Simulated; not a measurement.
# Cs3SeBr (built on the sites of a database entry of K3BrO): phonons and vibrational spectra, part 3 of 3

Task: relax Cs3SeBr (built on the sites of a database entry of K3BrO), then find its harmonic phonons.

DFT PBE, scalar-relativistic, plane waves, norm-conserving pseudopotentials.

So far. Step 4 (Relaxing to small forces for the phonons): The forces vanish by symmetry and the pressure is 0.000 GPa, within the tolerances set. The cell now holds 65.04 Å³/atom. Step 5 (Zone-centre response): Before it was imposed, the acoustic sum rule was missed by 1.5e-4 eV/Å² and the charge sum rule by 0.0057 e. Small misses are needed for a sound result but don't prove that mesh and cutoff are converged. The relaxed cell has a = 6.877 Å (conventional setting).

The structure was built from a prototype and need not be the compound's stable phase.

## Step 6: Response at finite wavevector

Stability and thermal properties need the whole zone. Linear response on a 2×2×2 q mesh gives force constants as far as a supercell of that size would, and the tensors from the zone-centre run are typed in so that the long-range dipole term is interpolated apart.

Input file input.yaml:

```yaml
crystal:
  lattice:
    - [6.8766895431, 0.0, 0.0]
    - [0.0, 6.8766895431, 0.0]
    - [0.0, 0.0, 6.8766895431]
  atoms:
    - { symbol: Cs, position: [0.0, 0.0, 0.5] }
    - { symbol: Cs, position: [0.0, 0.5, 0.0] }
    - { symbol: Cs, position: [0.5, 0.0, 0.0] }
    - { symbol: Br, position: [0.5, 0.5, 0.5] }
    - { symbol: Se, position: [0.0, 0.0, 0.0] }
kpoints:
  mp_grid: { grid: [4, 4, 4] }
hamiltonian:
  xc: pbe
  pseudopotentials: { kind: nc }
scf:
  occupations: { method: fixed }
output:
  eigenvalues: true
phonons:
  method: dfpt
  qmesh: [2, 2, 2]
  temperatures: { t_max: 1000, t_step: 50 }
  qpath:
    path:
      - [[0.0, 0.0, 0.0], [0.0, 0.5, 0.0], [0.5, 0.5, 0.0], [0.0, 0.0, 0.0], [0.5, 0.5, 0.5], [0.0, 0.5, 0.0]]
      - [[0.5, 0.5, 0.5], [0.5, 0.5, 0.0]]
    npoints: 10
  non_analytic_term:
    high_frequency_dielectric_tensor: [[2.7093, 0.0, 0.0], [0.0, 2.7093, 0.0], [0.0, 0.0, 2.7093]]
    born_effective_charges:
      - { species: Cs, tensor: [[0.9568, 0.0, 0.0], [0.0, 0.9568, 0.0], [0.0, 0.0, 1.7225]] }
      - { species: Cs, tensor: [[0.9568, 0.0, 0.0], [0.0, 1.7225, 0.0], [0.0, 0.0, 0.9568]] }
      - { species: Cs, tensor: [[1.7225, 0.0, 0.0], [0.0, 0.9568, 0.0], [0.0, 0.0, 0.9568]] }
      - { species: Br, tensor: [[-1.3272, 0.0, 0.0], [0.0, -1.3272, 0.0], [0.0, 0.0, -1.3272]] }
      - { species: Se, tensor: [[-2.3088, 0.0, 0.0], [0.0, -2.3088, 0.0], [0.0, 0.0, -2.3088]] }
    source: "zone-centre run at this cell"
```

Started as:

```bash
> dft run input.yaml --threads 8 --pin off --max-ram 14336MiB --backend cpu --events-out ev --progress --plain --runs-dir out
```

Numbers of over 12 decimals in the logs are rounded to 6 here.

The log of the run:

```text
[...]
Crystal: 5 atoms, lattice volume = 325.191 Å³
Basis set: ecut = 1170.089609 eV, 29423 PW (Γ), exchange–correlation on 160×160×160 points (8 copies of the dense FFT grid, shifted against one another)
Bands: 30, of which v1, the nominal top of the filled ones, is band 25 counted from 1 (24 counted from 0)
Symmetry: 48 space group operations
k-points: 10 of 64
[...]
SCF iter   1: F=—  HF=-5747.598455 eV  |F-HF|=—  |Δ(HF+E_count)|=         —  Δρ=3.42e-2  dr2=7.05e0  ethr=3.10e-3  ⟨swp⟩=6.2  Hψ=1210  notcnv=0  defer=20
[...]
SCF iter  12: F=-5745.119857 eV  HF=-5745.119857 eV  |F-HF|=2.73e-12  |Δ(HF+E_count)|=  1.46e-11  Δρ=1.61e-8  dr2=8.76e-13  ethr=1.00e-12  ⟨swp⟩=21.2  Hψ=2700  notcnv=0
SCF 1 converged in 12 iterations: F = -5745.119857 eV  dr2 = 8.76e-13
NSCF: frozen V_eff on 10 k-points
[...]
DFPT response loops at q = (0, 0, 0) (fractional): preconditioner auto → none (the input reference at scf.mixing.eps_inf says where Resta's filter doesn't serve); β = 0.50; Broyden in place of MSR1
[...]
SCF converged after 12 iterations
Free energy (F): -5745.119857 eV
[...]
Internal energy: -5745.119857 eV  (E = F + TS)
E sigma→0 (E₀):  -5745.119857 eV
Fermi energy:    2.400270 eV
[...]
--- Band table (eV; the first three rows and the last of 10) ---
  k-point 0: bands = [... 21 lower, 0.4847, 2.4003, 2.4003, 2.4003, 3.5455, 5.0565, 5.0565, 5.4333, ... 1 higher]
  k-point 1: bands = [... 21 lower, 0.4763, 1.9147, 2.3532, 2.3532, 3.9383, 5.1437, 5.3512, 5.5376, ... 1 higher]
  k-point 2: bands = [... 21 lower, 0.4679, 1.5147, 2.3096, 2.3096, 4.6917, 4.8008, 5.6786, 5.8551, ... 1 higher]
  k-point 9: bands = [... 21 lower, 0.4559, 1.3456, 1.3456, 1.3456, 5.1891, 5.7050, 5.7050, 5.7050, ... 1 higher]
--- Phonons (Γ-DFPT): 4 representative perturbations + reference (Σ response iterations 9) ---
  ASR residual: 1.390e-4 → 0.000e0 eV/Å²; symmetrization residual: 5.746e-5 eV/Å²
  ASR residual per site (eV/Å²): 1.39e-4 1.39e-4 1.39e-4 5.23e-5 3.54e-5
[...]
--- Phonons (arbitrary-q DFPT): 4 irreducible q on the 2×2×2 mesh ---
  q = [0.0000, 0.0000, 0.0000] (star 1, of the zone-centre solve; hermiticity 4.29e-5, symmetrization 2.16e-14): -37.50 -37.50 -37.50 -20.96 -20.96 -20.96 -0.00 0.00 0.00 39.60 39.60 39.60 105.95 105.95 105.95
  q = [0.0000, 0.0000, -0.5000] (star 3, 9 solved perturbations in 216 linear systems a pass and spin channel, the states on 27 of 64 k-point pairs; hermiticity 1.47e-5, symmetrization 4.07e-12, the responses' own estimated error 3.8e-4 eV/Å²): -33.42 -33.42 -18.73 -18.73 -17.52 16.31 16.31 24.12 27.32 33.31 33.31 87.74 106.48 106.48 109.57
[...]
sum rule: each row above includes the acoustic sum rule's correction from the zone centre's row sums; it moved no ω² by more than (0.53 cm⁻¹)²
  mesh force constants: q→R imaginary residual 4.54e-18; ASR residual 1.390e-4 → 0.000e0 eV/Å²; symmetrization residual 3.553e-15 eV/Å²
  interpolated dispersion: 63 rows × 15 modes
  density of states and harmonic sums: on the 10×10×10 q-mesh, interpolated from the force constants of a 2×2×2 supercell (with the dipole–dipole term of supplied tensors)
  largest difference from the sums on the solved wave vectors: F 1.50e-1 eV, S 1.91e-4 and C_V 4.10e-5 eV/K
  zero-point energy: 0.036871 eV/cell   skipped modes (ω ≤ 0): 313, of them read as no rigid motion or as one in doubt: 310 (5.521e0 modes/cell left out, lowest -37.50 cm⁻¹)   left out of the sums: 3.68e-1 of the cell's modes: C_V's classical limit lies that fraction below 3 k_B per atom; for a crystal, a wire or a layer, F and S can be off by more, and a phonons.interpolated_qmesh denser along its periods is the remedy for the sampling
```

It took 6.5 min on 8 threads of Arm Neoverse V2, shared host; peak memory 5.3 GiB.

Numbers from this step:

| Property | Result |
| --- | --- |
| sum-rule residual before enforcement | 1.39e-4 eV/Å² |
| lowest frequency on the path | -37.50 cm⁻¹ |
| highest frequency on the path or at a solved wavevector | 128.2 cm⁻¹ |
| lowest mode on the q mesh (acoustic modes at Γ apart) | -37.5 cm⁻¹ |

Frequencies (cm⁻¹) solved at each irreducible wavevector; negative means imaginary. Frequencies by wavevector, by row:

```csv
q in reciprocal lattice units,star,mode 1,mode 2,mode 3,mode 4,mode 13,mode 14,mode 15
0 0 0,1,-37.5,-37.5,-37.5,-21,106,106,106
0 0 -0.5,3,-33.4,-33.4,-18.7,-18.7,106.5,106.5,109.6
0 -0.5 -0.5,3,-35.8,-35.8,-28.7,-24.9,107,107.1,107.1
-0.5 -0.5 -0.5,1,-37.1,-37.1,-37.1,-28.8,107.1,107.1,107.1
```

Interpolated from a 2×2×2 q mesh, with the LO-TO term (at Γ the limit along the path; where Γ stands inside the path, tables give the limit on arrival). The phonon branches at the labelled points (cm⁻¹):

```csv
point,branch 1,branch 2,branch 3,branch 4,branch 12,branch 13,branch 14,branch 15
Γ,-38,-38,-21,-21,42,106,106,128
halfway,-36,-36,-20,-20,62,106,106,122
X,-33,-33,-19,-19,88,106,106,110
halfway,-35,-30,-29,-25,83,107,108,110
M,-36,-36,-29,-25,92,107,107,107
halfway,-36,-33,-24,-24,63,104,106,121
Γ,-38,-38,-21,-21,42,106,106,128
halfway,-35,-35,-25,-22,65,104,104,120
R,-37,-37,-37,-29,94,107,107,107
halfway,-35,-32,-32,-27,81,105,107,113
X,-33,-33,-19,-19,88,106,106,110
jump to R,-37,-37,-37,-29,94,107,107,107
halfway,-36,-36,-32,-29,88,107,107,109
M,-36,-36,-29,-25,92,107,107,107
```

Tetrahedra on a 10×10×10 mesh, mean over bins of 2 cm-1. Interpolated from a 2×2×2 q mesh. Phonon density of states against wavenumber; read off at these points:

wavenumber (cm⁻¹), phonon density of states (1/cm⁻¹/cell) and a bar:
```
    -37.0      0.117 ######
    -35.0      0.621 ##############################
    -31.0      0.096 #####
    -27.0      0.274 #############
    -25.0      0.221 ###########
    -21.0      0.248 ############
    -19.0      0.318 ###############
    -15.0      0.028 #
     -9.0      0.015 #
     -3.0      0.015 #
      3.0      0.016 #
      9.0      0.059 ###
     13.0      0.039 ##
     19.0      0.057 ###
     25.0      0.125 ######
     31.0      0.207 ##########
     37.0      0.167 ########
     43.0      0.062 ###
     47.0      0.046 ##
     53.0      0.057 ###
     59.0      0.047 ##
     65.0      0.076 ####
     71.0      0.022 #
     77.0      0.030 #
     81.0      0.077 ####
     87.0      0.030 #
     93.0      0.001 
     99.0      0.000 
    105.0      0.536 ##########################
    111.0      0.087 ####
    115.0      0.080 ####
    121.0      0.039 ##
    127.0      0.008
```

The partial phonon density of states has structure finer than the step of the table below, so its rows give means over 5 cm⁻¹, whole bins alone (the curve runs from -47.5 to 141 cm⁻¹). Peaks (cm⁻¹: height): Br -34.5: 0.207, 30.7: 0.0509; Cs -34.5: 0.137, -20.3: 0.232, 31.9: 0.142, 55.5: 0.0673, 67.4: 0.0659, 82.8: 0.0579, 105.3: 0.0925; Se 42.5: 0.0369, 106.5: 0.268.

Phonopy on the run's constants, 9x9x9 mesh, Gaussian sigma 2.0 cm-1. Interpolated from a 2×2×2 q mesh. Table of partial phonon density of states by wavenumber; means over each step; values in 1/cm⁻¹/cell:

```csv
wavenumber (cm⁻¹),Br,Cs,Se
-45,1.5e-4,9.3e-5,9.0e-7
-40,0.0322,0.0213,2.9e-4
-35,0.173,0.115,0.00117
-30,0.0858,0.119,3.4e-4
-25,0.0282,0.200,1.1e-4
-20,0.0136,0.210,2.9e-4
-15,0.00788,0.0674,1.5e-4
-10,0.00454,0.0122,3.8e-5
-5,0.00828,0.0165,9.6e-5
0,0.00217,0.00388,2.5e-4
5,0.00606,0.0118,0.00120
10,0.0161,0.0296,0.00211
15,0.0163,0.0278,0.00205
20,0.0318,0.0378,0.00284
25,0.0447,0.0830,0.00400
30,0.0494,0.133,0.00779
35,0.0393,0.114,0.0184
40,0.0217,0.0773,0.0281
45,0.00634,0.0381,0.0204
50,5.3e-4,0.00974,0.00421
55,0.00304,0.0541,0.0226
60,0.00161,0.0314,0.0127
65,9.3e-4,0.0502,0.00627
70,8.8e-4,0.0535,0.00778
75,5.0e-4,0.0264,0.00846
80,4.0e-4,0.0379,0.00756
85,4.9e-4,0.0391,0.00720
90,4.0e-5,0.0129,0.00214
95,0,0.00109,2.1e-4
100,7.6e-5,0.00803,0.0219
105,8.4e-4,0.0731,0.207
110,9.0e-4,0.0381,0.111
115,8.9e-4,0.0225,0.0482
120,7.1e-4,0.0148,0.0285
125,3.8e-4,0.00746,0.0130
130,5.8e-5,0.00111,0.00185
135,0,6.0e-6,9.6e-6
```

Symmetry leaves 4 wavevectors to solve. The lowest mode among them, the acoustic zeros apart, lies at Γ and is imaginary, 37.5i cm⁻¹, so the energy falls along it.

## Step 7: Another isotope, element Br, natural mass 79.904 amu

An isotope changes the mass and not the force constants, so no new electronic calculation is needed; the shifts show which modes move this element.

The same force constants with the mass of Br changed from 79.904 to 80.916 u (phonopy, no LO-TO term). Both lists are sorted by frequency; levels can cross, so a row need not hold one and the same mode. Modes under 3 cm⁻¹ are left out. Isotope shifts, by row, the first 40 of 57 rows:

```csv
q,rank,natural mass (cm⁻¹),changed mass (cm⁻¹)
0 0 0,1,-37.5,-37.35
0 0 0,2,-37.5,-37.35
0 0 0,3,-37.5,-37.35
0 0 0,4,-20.96,-20.96
0 0 0,5,-20.96,-20.96
0 0 0,6,-20.96,-20.96
0 0 0,10,39.6,39.55
0 0 0,11,39.6,39.55
0 0 0,12,39.6,39.55
0 0 0,13,106,106
0 0 0,14,106,106
0 0 0,15,106,106
0 0 -0.5,1,-33.42,-33.28
0 0 -0.5,2,-33.42,-33.28
0 0 -0.5,3,-18.73,-18.73
0 0 -0.5,4,-18.73,-18.73
0 0 -0.5,5,-17.52,-17.52
0 0 -0.5,6,16.31,16.27
0 0 -0.5,7,16.31,16.27
0 0 -0.5,8,24.12,23.98
0 0 -0.5,9,27.32,27.32
0 0 -0.5,10,33.31,33.31
0 0 -0.5,11,33.31,33.31
0 0 -0.5,12,87.74,87.71
0 0 -0.5,13,106.5,106.5
0 0 -0.5,14,106.5,106.5
0 0 -0.5,15,109.6,109.6
0 -0.5 -0.5,1,-35.76,-35.64
0 -0.5 -0.5,2,-35.76,-35.64
0 -0.5 -0.5,3,-28.68,-28.68
0 -0.5 -0.5,4,-24.89,-24.74
0 -0.5 -0.5,5,-15.24,-15.24
0 -0.5 -0.5,6,-15.24,-15.24
0 -0.5 -0.5,7,31.3,31.21
0 -0.5 -0.5,8,31.3,31.21
0 -0.5 -0.5,9,33.14,33.14
0 -0.5 -0.5,10,33.46,33.46
0 -0.5 -0.5,11,69.89,69.89
0 -0.5 -0.5,12,91.46,91.46
0 -0.5 -0.5,13,107,107
```

A mode of this element alone would shift by -0.63 %. The highest zone-centre frequency without the field goes from 106.0 to 106.0 cm⁻¹ (+0.0 %).

## Step 8: Another isotope, element Se, natural mass 78.971 amu

The same for Se, from 78.97 to 81.92 u.

A mode of this element alone would shift by -1.81 %. The highest zone-centre frequency without the field goes from 106.0 to 104.9 cm⁻¹ (-1.0 %).

## Step 9: Summary of results

```yaml
space_group_after_relaxation_within_0p01_a: Pm-3m
volume_per_atom: 65.0 Å³
gap_on_the_k_mesh: 1.15 eV
highest_optical_mode_at_the_zone_centre_no_lo_to_term: 106 cm⁻¹
top_of_the_zone_centre_spectrum_with_the_field: 128 cm⁻¹
lowest_optical_zone_centre_mode: -37.5 cm⁻¹
mean_high_frequency_dielectric_constant: 2.71
largest_born_charge_third_of_the_trace: -2.31 e
lowest_mode_on_the_q_mesh_acoustic_modes_at_gamma_apart: -37.5 cm⁻¹
highest_frequency_on_the_path_or_at_a_solved_wavevector: 128 cm⁻¹
imaginary_modes_on_the_2x2x2_q_mesh: yes
```

What this shows: Modes are clearly imaginary (beyond 10i cm⁻¹) at 4 of the 4 irreducible wavevectors, most at Γ (37.5i cm⁻¹), so this structure is not a minimum of the energy. Without the field, the optical modes at Γ span -38 to 106 cm⁻¹ (negative means imaginary). With the macroscopic field of the longitudinal modes the top of the zone-centre spectrum lies at 128 cm⁻¹, against 106 cm⁻¹ without it. Among the real modes, the strongest infrared line is at 106 cm⁻¹. Spin-orbit coupling is left out, which can matter for the heavy elements here. The starting cell was built on a prototype and not taken from a measurement, so the phase need not exist. These are harmonic frequencies at zero temperature: anharmonic shifts, linewidths and thermal expansion are left out.

[Logs are printed without paths, hosts, clocks, repeated set-up lines and the standing remarks that a program may print on its own settings, such as how far it seeks lower states.]

[Hosts, paths, dates, database ids (printed as entryN), source tags and the programs' standing remarks are cut or masked in the printed files.]
